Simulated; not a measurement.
Checking a run of the unnamed code on a (001) slab of TaAs (parent structure as set up here; 6 atoms in the cell). The aim is a self-consistent single point with DFT, PBEsol, plane waves, default PAW files made with PBE.

Cell that was meant: a = 3.4817 Å, b = 3.4817 Å, c = 20.6365 Å, α = 90.00°, β = 90.00°, γ = 120.00°.

Part of the input:

Input for the unnamed code:
```yaml
    - { symbol: As, position: [0.666667, 0.333333, 0.458149] }
    - { symbol: As, position: [0.666667, 0.333333, 0.625552] }
kpoints:
  mp_grid: { grid: [2, 2, 1] }
hamiltonian:
  xc: pbesol
  pseudopotentials: { kind: paw }
scf:
  occupations: { method: fermi_dirac, width: 0.001 eV }
output:
  forces: true
  eigenvalues: true
```

Log, with long lists cut:

```
   [... lines left out ...]
PAW frozen core: As, regenerated for the run's functional, and the local potential with it
Initial density: superposition of atomic densities (neutral atoms: chi_scale 0, normalization atom), corrected by the library's trained network
Initial wavefunctions: pseudopotential atomic-orbital guess
Eigensolver: davidson
Functional: x = pbesol(κ = 0.804, μ = 0.12345679012345678), c = pbesol(β = 0.046)
SCF iter   1: F=—  HF=-43856.222981 eV  |F-HF|=—  |Δ(HF+E_count)|=         —  Δρ=1.84e-2  dr2=2.52e1  ethr=1.77e-3  ⟨swp⟩=8.0  Hψ=438  notcnv=0
all-band conjugate gradients solve this SCF's bands
preconditioner: auto → LDOS
SCF iter   2: F=—  HF=-43855.820866 eV  |F-HF|=—  |Δ(HF+E_count)|=   4.02e-1  Δρ=2.49e-2  dr2=1.65e1  ethr=1.77e-3  ⟨swp⟩=2.5  Hψ=151  notcnv=0  defer=3
   [... lines left out ...]
SCF iter  48: F=—  HF=-43855.898496 eV  |F-HF|=—  |Δ(HF+E_count)|=   3.63e-8  Δρ=3.47e-6  dr2=1.04e-6  ethr=8.51e-8  ⟨swp⟩=1.5  Hψ=222  notcnv=0
SCF iter  49: F=-43855.898496 eV  HF=-43855.898496 eV  |F-HF|=1.54e-8  |Δ(HF+E_count)|=  5.89e-10  Δρ=5.92e-7  dr2=1.57e-8  ethr=1.19e-10  ⟨swp⟩=4.0  Hψ=271  notcnv=0
SCF iter  50: F=-43855.898496 eV  HF=-43855.898496 eV  |F-HF|=1.65e-8  |Δ(HF+E_count)|=  2.18e-11  Δρ=6.00e-7  dr2=1.67e-8  ethr=1.87e-11  ⟨swp⟩=3.0  Hψ=281  notcnv=0
SCF 1 converged in 50 iterations: F = -43855.898496 eV  dr2 = 1.67e-8
Free energy (F): -43855.898496 eV
Internal energy: -43855.897425 eV  (E = F + TS)
E sigma→0 (E₀):  -43855.897961 eV
Entropy (-TS):   -0.001071 eV (-0.179 meV/atom)
Fermi energy:    5.380756 eV
--- Forces (eV/Å), atoms counted from 1 ---
  atom   1  Ta    -0.00000000     0.00000000    -0.88463653
  atom   2  Ta     0.00000000     0.00000000    -0.03470390
  atom   3  Ta    -0.00000000     0.00000000    -1.48307544
  atom   4  As     0.00000000     0.00000000     0.81020083
  atom   5  As     0.00000000     0.00000000     0.74251922
  atom   6  As     0.00000000     0.00000000     0.84967817
--- Stress (GPa, compression-positive) ---
       -6.339099       0.000000      -0.000000
        0.000000      -6.339099       0.000000
       -0.000000       0.000000      -4.498898
  P = ⅓ Tr σ = -5.7257 GPa (-57.257 kbar)
  The stress holds the Pulay correction. Without it, at fixed plane waves, as pw.x and ABINIT print it: P = -5.7436 GPa
```

Is anything amiss in this input, and did it matter?

The run is not sound. The fault is a very narrow smearing on a coarse mesh in a metal. With few k-points and almost sharp occupations, levels near the Fermi level switch between full and empty, and the Fermi surface is badly sampled. To fix it, use a denser mesh with a moderate width. The run converged in 50 iterations without an error; against the sound input the free energy rises by 340 meV/atom and the largest force goes from 1.305 to 1.483 eV/Å.

An input that runs soundly differs in these lines (not the only fix; some lines may just follow from the change or write a value another way):
```diff
-  mp_grid: { grid: [2, 2, 1] }
+  mp_grid: { grid: [6, 6, 1] }
-  occupations: { method: fermi_dirac, width: 0.001 eV }
+  occupations: { method: fermi_dirac, width: 0.1 eV }
```

With that input, the run converged in 9 iterations: free energy E − TS (on the zero of these files) -43857.9382 eV; Fermi level (on the code's own zero) 5.47 eV; pressure averaged over the cell with its vacuum -6.45 GPa; largest force (vector length) 1.305 eV/Å (DFT, PBEsol, plane waves, default PAW files made with PBE).

On the sound input: the starting cell was generated: these elements placed on a structure prototype, without a prior relaxation; it need not be a known phase or ordering of this composition. The slab is cut from that crystal, and its faces are unrelaxed. Its lattice was rescaled in the plane by a random factor within 2.5 % of one. Spin-orbit coupling is off. Spin polarisation is off. The two faces of this cut differ, and no dipole correction was used. Forces in this geometry exceed 1 eV/Å.
